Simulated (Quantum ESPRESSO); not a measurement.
**I in RbBr: quadrupolar couplings**

Host, cell and atoms relaxed with PBE and no dispersion term (field gradients by a PBE PAW density (pw.x of a modified build of Quantum ESPRESSO, JTH datasets) with the all-electron reconstruction of Petrilli and co-workers, 20 Ha, k-mesh 3×3×3 through Γ):

```csv
site,site symmetry,Vzz (a.u.),η_Q,∣C_Q∣ (MHz)
"Rb (atoms 1, 3, 5, 7)",m-3m,0,–,0 (⁸⁵Rb)
"Br (atoms 2, 4, 6, 8)",m-3m,0,–,0 (⁷⁹Br)
```

Its cell: a = b = c = 7.044 Å, α = β = γ = 90.00°.

Changed cell (atom 2 is the new one; 20 Ha, k-mesh 4×4×4 through Γ):

```
CELL_PARAMETERS angstrom
      7.21632     0.00000     0.00000
      0.00000     7.21632     0.00000
      0.00000     0.00000     7.21632
ATOMIC_POSITIONS crystal
  Rb 0.00000 0.00000 0.00000
  I  0.50000 0.00000 0.00000
  Rb 0.00000 0.50000 0.50000
  Br 0.50000 0.50000 0.50000
  Rb 0.50000 0.00000 0.50000
  Br 0.00000 0.00000 0.50000
  Rb 0.50000 0.50000 0.00000
  Br 0.00000 0.50000 0.00000
```
The cell was made here from a computed Materials Project entry: one of 4 Br replaced by I, cell and atoms relaxed (PBE without dispersion, pw.x of Quantum ESPRESSO, symmetry kept). The parent is RbBr in Fm-3m; whether this form has been observed was not checked. The swapped cell is a model, not a known phase. Stability against distortions was not tested.

Quadrupole moments taken as inputs (sizes, barn, from the tables of PySCF and pymatgen): ⁸⁵Rb 0.276, ⁷⁹Br 0.313, ¹²⁷I 0.696.

Principal values are ordered |Vxx| ≤ |Vyy| ≤ |Vzz|, η = (Vxx − Vyy)/Vzz, and C_Q = eQVzz/h is given by its size. Cores are frozen. Rb had no test against all-electron runs.

What do the sites of the changed cell show?


```
site                 distance to atom 2 (Å)  Vzz (a.u.)   η_Q  ∣C_Q∣ (MHz)
-------------------  ----------------------  ----------  ----  -----------
Rb1 (atoms 1, 5, 7)                    3.61      -0.066  0.00         4.31
I (atom 2)                                –           0     –            0
Rb2 (atom 3)                           6.25           0     –            0
Br (atoms 4, 6, 8)                     5.10  under 0.02     –    under 1.5
```
The swap repeats in every cell, so this is an ordered compound and not a dilute impurity.
